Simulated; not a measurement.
# Sr on Al(110): change of the work function, part 2 of 5

Aim: the work function of Al(110) at several coverages of Sr (longbridge site), and the dipole that each adsorbate carries.

Plane-wave DFT, PBE-D3(BJ), built-in PAW (the session's first sound run).

So far, work function, upper face (eV): step 2 (the clean slab) 4.00.

## (3) The covered slab, k-mesh 3×4×1, coverage 0.111 ML

System of this step: Sr/Al(110). The cell holds 46 atoms: 45 Al and 1 Sr. Cell: a = 12.150 Å, b = 8.591 Å, c = 26.201 Å, α = 90.0°, β = 90.0°, γ = 90.0°. Vacuum lies along c.

The clean slab as it ended is repeated in the plane and the adsorbate is set on one face; the cell's size fixes the coverage, and the k-mesh shrinks with it to keep the sampling density about even. Adsorbate and upper layers relax, since the dipole depends on the height.

File input.yaml:

```yaml
crystal:
  lattice:
    - [12.15, 0.0, 0.0]
    - [0.0, 8.5913473914, 0.0]
    - [0.0, 0.0, 26.2007404159]
  atoms:
    - { symbol: Al, position: [0.0, 0.0, 0.343501743] }
    - { symbol: Al, position: [0.1666666667, 0.1666666667, 0.3981525356] }
    - { symbol: Al, position: [0.0, 0.0, 0.4506074475] }
    - { symbol: Al, position: [0.1666666667, 0.1666666667, 0.5061580975] }
    - { symbol: Al, position: [0.0, 0.0, 0.556180391] }
    - { symbol: Al, position: [0.0, 0.3333333333, 0.343501743] }
    - { symbol: Al, position: [0.1666666667, 0.5, 0.3981525356] }
    - { symbol: Al, position: [0.0, 0.3333333333, 0.4506074475] }
    - { symbol: Al, position: [0.1666666667, 0.5, 0.5061580975] }
    - { symbol: Al, position: [0.0, 0.3333333333, 0.556180391] }
    - { symbol: Al, position: [0.0, 0.6666666667, 0.343501743] }
    - { symbol: Al, position: [0.1666666667, 0.8333333333, 0.3981525356] }
    - { symbol: Al, position: [0.0, 0.6666666667, 0.4506074475] }
    - { symbol: Al, position: [0.1666666667, 0.8333333333, 0.5061580975] }
    - { symbol: Al, position: [0.0, 0.6666666667, 0.556180391] }
    - { symbol: Al, position: [0.3333333333, 0.0, 0.343501743] }
    - { symbol: Al, position: [0.5, 0.1666666667, 0.3981525356] }
    - { symbol: Al, position: [0.3333333333, 0.0, 0.4506074475] }
    - { symbol: Al, position: [0.5, 0.1666666667, 0.5061580975] }
    - { symbol: Al, position: [0.3333333333, 0.0, 0.556180391] }
    - { symbol: Al, position: [0.3333333333, 0.3333333333, 0.343501743] }
    - { symbol: Al, position: [0.5, 0.5, 0.3981525356] }
    - { symbol: Al, position: [0.3333333333, 0.3333333333, 0.4506074475] }
    - { symbol: Al, position: [0.5, 0.5, 0.5061580975] }
    - { symbol: Al, position: [0.3333333333, 0.3333333333, 0.556180391] }
    - { symbol: Al, position: [0.3333333333, 0.6666666667, 0.343501743] }
    - { symbol: Al, position: [0.5, 0.8333333333, 0.3981525356] }
    - { symbol: Al, position: [0.3333333333, 0.6666666667, 0.4506074475] }
    - { symbol: Al, position: [0.5, 0.8333333333, 0.5061580975] }
    - { symbol: Al, position: [0.3333333333, 0.6666666667, 0.556180391] }
    - { symbol: Al, position: [0.6666666667, 0.0, 0.343501743] }
    - { symbol: Al, position: [0.8333333333, 0.1666666667, 0.3981525356] }
    - { symbol: Al, position: [0.6666666667, 0.0, 0.4506074475] }
    - { symbol: Al, position: [0.8333333333, 0.1666666667, 0.5061580975] }
    - { symbol: Al, position: [0.6666666667, 0.0, 0.556180391] }
    - { symbol: Al, position: [0.6666666667, 0.3333333333, 0.343501743] }
    - { symbol: Al, position: [0.8333333333, 0.5, 0.3981525356] }
    - { symbol: Al, position: [0.6666666667, 0.3333333333, 0.4506074475] }
    - { symbol: Al, position: [0.8333333333, 0.5, 0.5061580975] }
    - { symbol: Al, position: [0.6666666667, 0.3333333333, 0.556180391] }
    - { symbol: Al, position: [0.6666666667, 0.6666666667, 0.343501743] }
    - { symbol: Al, position: [0.8333333333, 0.8333333333, 0.3981525356] }
    - { symbol: Al, position: [0.6666666667, 0.6666666667, 0.4506074475] }
    - { symbol: Al, position: [0.8333333333, 0.8333333333, 0.5061580975] }
    - { symbol: Al, position: [0.6666666667, 0.6666666667, 0.556180391] }
    - { symbol: Sr, position: [0.1666666667, 0.0, 0.656498257] }
kpoints:
  mp_grid: { grid: [3, 4, 1] }
hamiltonian:
  xc: pbe
  dispersion: d3bj
scf:
  occupations: { method: fermi_dirac, width: 0.1 }
  convergence: { dr2_threshold: 1.0e-08 }
efield:
  axis: 3
  dipole_correction: true
  ramp_position: 0.97
  ramp_width: 0.06
relax:
  f_tol: 0.02
  max_steps: 60
  constraints:
    - { sites: [0, 1, 5, 6, 10, 11, 15, 16, 20, 21, 25, 26, 30, 31, 35, 36, 40, 41] }
output:
  bader: true
  write_potential: true
  write_density: true
  volumetric_format: npy
```

Command:

```console
dft run input.yaml --threads 4 --pin off --max-ram 6144MiB --backend cpu --events-out ev --progress --plain --runs-dir out
```

Numbers of over 12 decimals in the logs are rounded to 6 here.

What it wrote:

```text
[...]
Crystal: 46 atoms, lattice volume = 2734.961 Å³
Basis set: ecut = 420 eV, 53515 PW (Γ), exchange–correlation on 180×120×360 points (8 copies of the dense FFT grid, shifted against one another)
Bands: 119, of which v1, the nominal top of the filled ones, is band 73 counted from 1 (72 counted from 0)
Symmetry: 4 space group operations
[...]
k-points: 6 of 12
[...]
SCF iter   1: F=—  HF=-27730.218264 eV  |F-HF|=—  |Δ(HF+E_count)|=         —  Δρ=1.12e-3  dr2=1.74e-1  ethr=1.77e-3  p=0.774 e·Å  D=5.12e-2 V/Å  ΔV_dip=-1.34 eV  dr2_dipole=3.50e-2  V_vac-E_F(+/−)=2.65/4.00 eV  ⟨swp⟩=16.7  Hψ=6025  notcnv=0  defer=9
[...]
SCF iter   9: F=-27730.230291 eV  HF=-27730.230291 eV  |F-HF|=6.42e-9  |Δ(HF+E_count)|=   4.93e-8  Δρ=2.23e-7  dr2=4.68e-9  ethr=6.90e-12  p=0.707 e·Å  D=4.68e-2 V/Å  ΔV_dip=-1.23 eV  dr2_dipole=1.28e-10  V_vac-E_F(+/−)=2.75/3.98 eV  ⟨swp⟩=11.5  Hψ=5569  notcnv=0
SCF 1 converged in 9 iterations: F = -27730.230291 eV  dr2 = 4.68e-9
[...]
relax step   1: F+E_penalty+E_count = -27730.23029147 eV  Δ(F+E_penalty+E_count) = +0.000e0 eV  max|allowed force component| = 9.502e-1 eV/Å  Δτ_max = 0.0000 Å  (9 SCF iters, accepted)
[...]
SCF iter   1: F=—  HF=-27730.423344 eV  |F-HF|=—  |Δ(HF+E_count)|=         —  Δρ=9.07e-4  dr2=4.57e-2  ethr=1.18e-4  p=0.707 e·Å  D=4.68e-2 V/Å  ΔV_dip=-1.23 eV  dr2_dipole=2.00e-3  V_vac-E_F(+/−)=2.75/3.98 eV  ⟨swp⟩=2.3  Hψ=3369  notcnv=0  defer=7
[...]
eigensolver tolerance schedule: the retry pair's looser diagonalisation over-reported the residual by 2.76 of it (diagonalisation noise at 0.12 of the residual, at the tolerance the schedule requests for it); recorded, not acted on — ethr = c·dr2/N_el stays at c = 1.0e-1
[...]
SCF iter   2: F=—  HF=-27730.417054 eV  |F-HF|=—  |Δ(HF+E_count)|=   6.29e-3  Δρ=2.87e-4  dr2=6.72e-3  ethr=3.15e-5  p=0.732 e·Å  D=4.84e-2 V/Å  ΔV_dip=-1.27 eV  dr2_dipole=9.40e-4  V_vac-E_F(+/−)=2.71/3.97 eV  ⟨swp⟩=2.0  Hψ=1349  notcnv=0  defer=7
[...]
SCF iter   8: F=-27730.417962 eV  HF=-27730.417962 eV  |F-HF|=7.63e-9  |Δ(HF+E_count)|=   1.03e-7  Δρ=2.28e-7  dr2=5.78e-9  ethr=6.90e-12  p=0.726 e·Å  D=4.80e-2 V/Å  ΔV_dip=-1.26 eV  dr2_dipole=1.58e-9  V_vac-E_F(+/−)=2.72/3.97 eV  ⟨swp⟩=12.2  Hψ=5589  notcnv=0
SCF 2 converged in 8 iterations: F = -27730.417962 eV  dr2 = 5.78e-9
[...]
relax step   2: F+E_penalty+E_count = -27730.41796241 eV  Δ(F+E_penalty+E_count) = -1.877e-1 eV  max|allowed force component| = 8.704e-1 eV/Å  Δτ_max = 0.1949 Å  (8 SCF iters, accepted)
SCF iter   1: F=—  HF=-27730.578004 eV  |F-HF|=—  |Δ(HF+E_count)|=         —  Δρ=1.03e-3  dr2=9.29e-2  ethr=2.50e-4  p=0.726 e·Å  D=4.80e-2 V/Å  ΔV_dip=-1.26 eV  dr2_dipole=4.76e-3  V_vac-E_F(+/−)=2.72/3.98 eV  ⟨swp⟩=7.8  Hψ=3562  notcnv=0  defer=8
[...]
SCF iter   8: F=-27730.566939 eV  HF=-27730.566939 eV  |F-HF|=9.52e-9  |Δ(HF+E_count)|=   4.97e-8  Δρ=2.16e-7  dr2=2.82e-9  ethr=6.90e-12  p=0.740 e·Å  D=4.90e-2 V/Å  ΔV_dip=-1.28 eV  dr2_dipole=5.93e-13  V_vac-E_F(+/−)=2.69/3.97 eV  ⟨swp⟩=11.7  Hψ=5275  notcnv=0
SCF 3 converged in 8 iterations: F = -27730.566939 eV  dr2 = 2.82e-9
relax step   3: F+E_penalty+E_count = -27730.56693873 eV  Δ(F+E_penalty+E_count) = -1.490e-1 eV  max|allowed force component| = 5.183e-1 eV/Å  Δτ_max = 0.1957 Å  (8 SCF iters, accepted)
[...]
relax step   4: F+E_penalty+E_count = -27730.69457812 eV  Δ(F+E_penalty+E_count) = -1.276e-1 eV  max|allowed force component| = 3.255e-1 eV/Å  Δτ_max = 0.1967 Å  (8 SCF iters, accepted)
[...]
relax step   5: F+E_penalty+E_count = -27730.75629076 eV  Δ(F+E_penalty+E_count) = -6.171e-2 eV  max|allowed force component| = 8.491e-2 eV/Å  Δτ_max = 0.2000 Å  (8 SCF iters, accepted)
SCF iter   1: F=—  HF=-27730.763883 eV  |F-HF|=—  |Δ(HF+E_count)|=         —  Δρ=3.00e-4  dr2=8.47e-3  ethr=2.26e-5  p=0.690 e·Å  D=4.57e-2 V/Å  ΔV_dip=-1.20 eV  dr2_dipole=7.66e-5  V_vac-E_F(+/−)=2.78/3.97 eV  ⟨swp⟩=3.0  Hψ=1908  notcnv=0  defer=12
[...]
SCF iter   7: F=-27730.763200 eV  HF=-27730.763200 eV  |F-HF|=1.00e-8  |Δ(HF+E_count)|=   7.89e-8  Δρ=2.27e-7  dr2=2.64e-9  ethr=6.90e-12  p=0.684 e·Å  D=4.53e-2 V/Å  ΔV_dip=-1.19 eV  dr2_dipole=4.31e-11  V_vac-E_F(+/−)=2.79/3.97 eV  ⟨swp⟩=10.8  Hψ=5121  notcnv=0
SCF 6 converged in 7 iterations: F = -27730.763200 eV  dr2 = 2.64e-9
relax step   6: F+E_penalty+E_count = -27730.76320033 eV  Δ(F+E_penalty+E_count) = -6.910e-3 eV  max|allowed force component| = 1.752e-2 eV/Å  Δτ_max = 0.0260 Å  (7 SCF iters, accepted)
NSCF: frozen V_eff on 6 k-points
[...]
SCF converged after 7 iterations
Free energy (F): -27730.763200 eV
[...]
Internal energy: -27730.113222 eV  (E = F + TS)
E sigma→0 (E₀):  -27730.438211 eV
Entropy (-TS):   -0.649978 eV (-14.130 meV/atom)
Fermi energy:    -0.103742 eV
Dipole field:    D = 0.045256 V/Å  (p = 0.684007 e·Å, saw-weighted, corrected)
Work function:   Φ+ = 2.7866 eV   Φ− = 3.9723 eV
[...]
--- Forces (eV/Å), atoms counted from 1 ---
  atom   1  Al    -0.01847319     0.00000000     0.16149035
  atom   2  Al    -0.00000000     0.01783255    -0.20314360
  atom   3  Al     0.00280579    -0.00000000     0.00248149
  atom   4  Al    -0.00000000     0.00857534    -0.00316009
  atom   5  Al     0.00011448     0.00000000     0.01522791
  atom   6  Al    -0.00132459    -0.01380152     0.28511634
  atom   7  Al     0.00000000     0.00000000    -0.24161340
  atom   8  Al    -0.00089287     0.00313559    -0.00142378
  atom   9  Al    -0.00000000     0.00000000     0.00099265
  atom  10  Al    -0.00330842     0.00041193    -0.00418971
  atom  11  Al    -0.00132459     0.01380152     0.28511634
  atom  12  Al     0.00000000    -0.01783255    -0.20314360
  atom  13  Al    -0.00089287    -0.00313559    -0.00142378
  atom  14  Al     0.00000000    -0.00857534    -0.00316009
  atom  15  Al    -0.00330842    -0.00041193    -0.00418971
  atom  16  Al     0.01847319    -0.00000000     0.16149035
  atom  17  Al    -0.01216887     0.04319482    -0.30727560
  atom  18  Al    -0.00280579     0.00000000     0.00248149
  atom  19  Al     0.00790783     0.01751587    -0.00249299
  atom  20  Al    -0.00011448    -0.00000000     0.01522791
  atom  21  Al     0.00132459    -0.01380152     0.28511634
  atom  22  Al    -0.09991421     0.00000000    -0.19025203
  atom  23  Al     0.00089287     0.00313559    -0.00142378
  atom  24  Al    -0.00316391     0.00000000     0.00598689
  atom  25  Al     0.00330842     0.00041193    -0.00418971
  atom  26  Al     0.00132459     0.01380152     0.28511634
  atom  27  Al    -0.01216887    -0.04319482    -0.30727560
  atom  28  Al     0.00089287    -0.00313559    -0.00142378
  atom  29  Al     0.00790783    -0.01751587    -0.00249299
  atom  30  Al     0.00330842    -0.00041193    -0.00418971
  atom  31  Al    -0.00000000    -0.00000000     0.25836288
  atom  32  Al     0.01216887     0.04319482    -0.30727560
  atom  33  Al     0.00000000    -0.00000000    -0.00575542
  atom  34  Al    -0.00790783     0.01751587    -0.00249299
  atom  35  Al     0.00000000    -0.00000000    -0.00412065
  atom  36  Al     0.00000000    -0.03466272     0.26581534
  atom  37  Al     0.09991421    -0.00000000    -0.19025203
  atom  38  Al    -0.00000000     0.00719202    -0.00235519
  atom  39  Al     0.00316391     0.00000000     0.00598689
  atom  40  Al    -0.00000000     0.00811435     0.00793086
  atom  41  Al    -0.00000000     0.03466272     0.26581534
  atom  42  Al     0.01216887    -0.04319482    -0.30727560
  atom  43  Al     0.00000000    -0.00719202    -0.00235519
  atom  44  Al    -0.00790783    -0.01751587    -0.00249299
  atom  45  Al     0.00000000    -0.00811435     0.00793086
  atom  46  Sr    -0.00000000    -0.00000000    -0.00682615
  max |Σ_I F_I| component: 2.08e-5 eV/Å
--- Band table (eV; the first three rows and the last of 6) ---
  k-point 0: bands = [... 69 lower, -0.5887, -0.5732, -0.5678, -0.1564, -0.1548, -0.1029, -0.0765, 0.1050, ... 42 higher]
  k-point 1: bands = [... 69 lower, -0.1289, -0.1027, -0.0917, 0.0491, 0.1490, 0.1574, 0.1832, 0.2543, ... 42 higher]
  k-point 2: bands = [... 69 lower, -0.5296, -0.4967, -0.4893, -0.3804, -0.3423, 0.2576, 0.4924, 0.5943, ... 42 higher]
  k-point 5: bands = [... 69 lower, -0.0695, 0.1550, 0.2200, 0.2743, 0.3585, 0.3821, 0.4033, 0.5364, ... 42 higher]
--- Relaxed structure (6 steps of the walk, 6 accepted, 0 SCFs on fresh bases) ---
  F+E_penalty+E_count = -27730.76320033 eV   max|allowed force component| = 1.752e-2 eV/Å
  atoms:
    - { symbol: Al, position: [1.666665959832375e-11, 0.0, 0.343501743] }
    - { symbol: Al, position: [0.166667, 0.166667, 0.3981525356] }
    - { symbol: Al, position: [-0.000883632, 0, 0.448404] }
    - { symbol: Al, position: [0.166667, 0.163106, 0.505417] }
    - { symbol: Al, position: [-0.019201, 1.507340831470894e-18, 0.550500] }
    - { symbol: Al, position: [1.666665959832375e-11, 0.333333, 0.343501743] }
    - { symbol: Al, position: [0.166667, 0.500000, 0.3981525356] }
    - { symbol: Al, position: [0.00106645, 0.333639, 0.450947] }
    - { symbol: Al, position: [0.166667, 0.500000, 0.504750] }
    - { symbol: Al, position: [0.0054322, 0.331755, 0.557443] }
    - { symbol: Al, position: [1.666665959832375e-11, 0.666667, 0.343501743] }
    - { symbol: Al, position: [0.166667, 0.833333, 0.3981525356] }
    - { symbol: Al, position: [0.00106645, 0.666361, 0.450947] }
    - { symbol: Al, position: [0.166667, 0.836894, 0.505417] }
    - { symbol: Al, position: [0.0054322, 0.668245, 0.557443] }
    - { symbol: Al, position: [0.333333, 0.0, 0.343501743] }
    - { symbol: Al, position: [0.500000, 0.166667, 0.3981525356] }
    - { symbol: Al, position: [0.334217, 0, 0.448404] }
    - { symbol: Al, position: [0.502895, 0.173241, 0.503645] }
    - { symbol: Al, position: [0.352534, -1.5073408314708938e-18, 0.550500] }
    - { symbol: Al, position: [0.333333, 0.333333, 0.343501743] }
    - { symbol: Al, position: [0.500000, 0.500000, 0.3981525356] }
    - { symbol: Al, position: [0.332267, 0.333639, 0.450947] }
    - { symbol: Al, position: [0.496535, 0.500000, 0.506630] }
    - { symbol: Al, position: [0.327901, 0.331755, 0.557443] }
    - { symbol: Al, position: [0.333333, 0.666667, 0.343501743] }
    - { symbol: Al, position: [0.500000, 0.833333, 0.3981525356] }
    - { symbol: Al, position: [0.332267, 0.666361, 0.450947] }
    - { symbol: Al, position: [0.502895, 0.826759, 0.503645] }
    - { symbol: Al, position: [0.327901, 0.668245, 0.557443] }
    - { symbol: Al, position: [0.666667, 0.0, 0.343501743] }
    - { symbol: Al, position: [0.833333, 0.166667, 0.3981525356] }
    - { symbol: Al, position: [0.666667, 0, 0.449729] }
    - { symbol: Al, position: [0.830438, 0.173241, 0.503645] }
    - { symbol: Al, position: [0.666667, 0, 0.554088] }
    - { symbol: Al, position: [0.666667, 0.333333, 0.343501743] }
    - { symbol: Al, position: [0.833333, 0.500000, 0.3981525356] }
    - { symbol: Al, position: [0.666667, 0.336624, 0.449756] }
    - { symbol: Al, position: [0.836799, 0.500000, 0.506630] }
    - { symbol: Al, position: [0.666667, 0.334883, 0.554711] }
    - { symbol: Al, position: [0.666667, 0.666667, 0.343501743] }
    - { symbol: Al, position: [0.833333, 0.833333, 0.3981525356] }
    - { symbol: Al, position: [0.666667, 0.663376, 0.449756] }
    - { symbol: Al, position: [0.830438, 0.826759, 0.503645] }
    - { symbol: Al, position: [0.666667, 0.665117, 0.554711] }
    - { symbol: Sr, position: [0.166667, 0, 0.625461] }
--- Bader charges: 46 sites ---
  site symbol  charge [e]  shift [e]
     0     Al      0.0617     0.0005
     1     Al     -0.0206     0.0000
     2     Al     -0.0749     0.0015
     3     Al     -0.0423     0.0000
     4     Al     -0.3194     0.0006
     5     Al      0.0529     0.0001
     6     Al     -0.0401     0.0000
     7     Al     -0.0536     0.0003
     8     Al     -0.0017     0.0000
     9     Al     -0.0559     0.0002
    10     Al      0.0529     0.0001
    11     Al     -0.0206     0.0000
    12     Al     -0.0536     0.0003
    13     Al     -0.0423     0.0000
    14     Al     -0.0558     0.0002
    15     Al      0.0617     0.0005
    16     Al     -0.0338     0.0000
    17     Al     -0.0749     0.0015
    18     Al      0.0219     0.0002
    19     Al     -0.3194     0.0006
    20     Al      0.0529     0.0001
    21     Al     -0.0310     0.0000
    22     Al     -0.0536     0.0003
    23     Al      0.0105     0.0000
    24     Al     -0.0558     0.0002
    25     Al      0.0529     0.0001
    26     Al     -0.0339     0.0000
    27     Al     -0.0536     0.0003
    28     Al      0.0219     0.0002
    29     Al     -0.0559     0.0002
    30     Al      0.0610     0.0003
    31     Al     -0.0338     0.0000
    32     Al     -0.0810     0.0008
    33     Al      0.0219     0.0002
    34     Al      0.0102     0.0005
    35     Al      0.0612     0.0003
    36     Al     -0.0310     0.0000
    37     Al     -0.0572     0.0006
    38     Al      0.0105     0.0000
    39     Al     -0.0124     0.0003
    40     Al      0.0611     0.0003
    41     Al     -0.0338     0.0000
    42     Al     -0.0572     0.0006
    43     Al      0.0219     0.0002
    44     Al     -0.0124     0.0003
    45     Sr      1.1748     0.0000
  estimated error of the sums over rays = 4.4e-4 e
```

The job ended after 9.3 min (4 threads of Arm Neoverse V1, shared host; peak memory 5 GiB; 37 min of CPU time).

Relaxation path:

| step | energy less that of the first step (eV) | largest force component (eV/Å) |
| --- | --- | --- |
| 1 | 0.0000 | 0.9502 |
| 2 | -0.1877 | 0.8704 |
| 3 | -0.3366 | 0.5183 |
| 4 | -0.4643 | 0.3255 |
| 5 | -0.5260 | 0.0849 |
| 6 | -0.5329 | 0.0175 |

The run keeps the 4 symmetry operations that it works with, so distortions that break them were not tested.

The atoms that moved most (Å):

| atom | dx | dy | dz | length |
| --- | --- | --- | --- | --- |
| Sr46 | 0.000 | 0.000 | -0.813 | 0.813 |
| Al5 | -0.233 | 0.000 | -0.149 | 0.277 |
| Al20 | 0.233 | 0.000 | -0.149 | 0.277 |
| Al19 | 0.035 | 0.056 | -0.066 | 0.094 |
| Al34 | -0.035 | 0.056 | -0.066 | 0.094 |
| Al29 | 0.035 | -0.056 | -0.066 | 0.094 |
| Al44 | -0.035 | -0.056 | -0.066 | 0.094 |
| Al30 | -0.066 | 0.014 | 0.033 | 0.075 |

This step gave:

```yaml
energy_at_zero_smearing: -27730.4382 eV
work_function_upper_face: 2.787 eV
work_function_lower_face: 3.972 eV
dipole_along_the_normal: 0.6840 e·Å
step_between_the_vacuum_levels: -1.186 eV
```

Running mean over 1.432 Å of the planar mean; the ramp of the sawtooth is left out. Electron's electrostatic potential energy less the Fermi level against z:

| z (Å) | electron's electrostatic potential energy less the Fermi level (eV) |
| --- | --- |
| 3.5 | 3.97 |
| 4.0 | 3.97 |
| 4.5 | 3.97 |
| 5.0 | 3.97 |
| 5.5 | 3.96 |
| 6.0 | 3.94 |
| 6.5 | 3.85 |
| 7.0 | 3.58 |
| 7.5 | 2.69 |
| 8.0 | 0.682 |
| 8.5 | -1.63 |
| 9.0 | -3.60 |
| 9.5 | -4.42 |
| 10.0 | -4.64 |
| 10.5 | -4.85 |
| 11.0 | -4.94 |
| 11.5 | -4.93 |
| 12.0 | -4.76 |
| 12.5 | -4.68 |
| 13.0 | -4.82 |
| 13.5 | -5.04 |
| 14.0 | -4.93 |
| 14.5 | -4.12 |
| 15.0 | -2.19 |
| 15.5 | -0.461 |
| 16.0 | 0.690 |
| 16.5 | 1.21 |
| 17.0 | 1.78 |
| 17.5 | 2.42 |
| 18.0 | 2.68 |
| 18.5 | 2.75 |
| 19.0 | 2.77 |
| 19.5 | 2.78 |
| 20.0 | 2.78 |
| 20.5 | 2.79 |
| 21.0 | 2.79 |
| 21.5 | 2.79 |
| 22.0 | 2.79 |
| 22.5 | 2.79 |
| 23.0 | 2.79 |

The relaxation took 6 steps and lowered the energy by 0.53 eV; the largest force on the free atoms ends at 0.018 eV/Å.

The covered face has 2.79 eV, -1.22 eV against the clean one; the bare back face has moved by -0.03 eV, a measure of how thin the slab is.

[end of part 2 of 5]

[Logs are printed without paths, hosts, clocks, repeated set-up lines and the standing remarks that a program may print on its own settings, such as how far it seeks lower states.]

[Hosts, paths, dates, database ids (printed as entryN), source tags and the programs' standing remarks are cut or masked in the printed files.]

[Maps of the electrostatic potential energy from the program leave out the sawtooth potential of an applied field or a dipole correction, so their vacuum need not be flat; planar profiles and work functions include it.]
